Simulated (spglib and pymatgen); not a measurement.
CoCu2GeS4 in I-42m

Space group I-42m (No. 121); a = 5.2713 Å, b = 5.2713 Å, c = 10.5650 Å, α = 90.00°, β = 90.00°, γ = 90.00°

| atom | site | symmetry | x | y | z |
|---|---|---|---|---|---|
| Co | 2a | -42m | 0.0000 | 0.0000 | 0.0000 |
| Cu | 4d | -4.. | 0.0000 | 0.5000 | 0.2500 |
| Ge | 2b | -42m | 0.0000 | 0.0000 | 0.5000 |
| S | 8i | ..m | 0.2464 | 0.2464 | 0.1250 |

### Question
How many optical modes are there at Γ, of which symmetry, and which show in IR and Raman spectra?

### Answer
Point group -42m, 8 atoms in the primitive cell, 24 modes. Γ = 2A1 + A2 + 2B1 + 5B2 + 7E. Acoustic: B2 + E. IR active: 4B2 + 6E. Raman active: 2A1 + 2B1 + 4B2 + 6E. Silent: A2. (Labels as in phonopy's character tables, standard setting.)

Coordinates from mp-6498 of the Materials Project (computed, not measured). Worked out with spglib and pymatgen to 0.01 Å.
